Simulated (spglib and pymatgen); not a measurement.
Space group Pc (No. 7); a = 5.7249 Å, b = 5.8686 Å, c = 9.9561 Å, α = γ = 90.00°, β = 125.06°

| atom | site | symmetry | x | y | z |
|---|---|---|---|---|---|
| Sr | 2a | 1 | 0.4932 | 0.2098 | 0.7511 |
| La | 2a | 1 | 0.0156 | 0.3010 | 0.2541 |
| Mn | 2a | 1 | 0.2524 | 0.2446 | 0.0013 |
| Nb | 2a | 1 | 0.7516 | 0.2478 | 0.5009 |
| O | 2a | 1 | 0.4996 | 0.5230 | 0.4512 |
| O | 2a | 1 | 0.9838 | 0.0416 | 0.0516 |
| O | 2a | 1 | 0.4108 | 0.0600 | 0.4502 |
| O | 2a | 1 | 0.0680 | 0.5498 | 0.0394 |
| O | 2a | 1 | 0.9120 | 0.7162 | 0.2393 |
| O | 2a | 1 | 0.6128 | 0.2224 | 0.2608 |

Generate every atomic position in the conventional cell.

20 atoms, in fractional coordinates:

| atom | x | y | z |
|---|---|---|---|
| Sr | 0.4932 | 0.2098 | 0.7511 |
| Sr | 0.4932 | 0.7902 | 0.2511 |
| La | 0.0156 | 0.3010 | 0.2541 |
| La | 0.0156 | 0.6990 | 0.7541 |
| Mn | 0.2524 | 0.2446 | 0.0013 |
| Mn | 0.2524 | 0.7554 | 0.5013 |
| Nb | 0.7516 | 0.2478 | 0.5009 |
| Nb | 0.7516 | 0.7522 | 0.0009 |
| O | 0.4996 | 0.4770 | 0.9512 |
| O | 0.4996 | 0.5230 | 0.4512 |
| O | 0.9838 | 0.0417 | 0.0516 |
| O | 0.9838 | 0.9583 | 0.5516 |
| O | 0.4108 | 0.0600 | 0.4502 |
| O | 0.4108 | 0.9400 | 0.9502 |
| O | 0.0680 | 0.4502 | 0.5394 |
| O | 0.0680 | 0.5498 | 0.0394 |
| O | 0.9120 | 0.2838 | 0.7393 |
| O | 0.9120 | 0.7162 | 0.2393 |
| O | 0.6128 | 0.2224 | 0.2608 |
| O | 0.6128 | 0.7776 | 0.7608 |

Structure: Materials Project mp-1218213, relaxed with DFT. By spglib and pymatgen, symprec 0.01 Å.
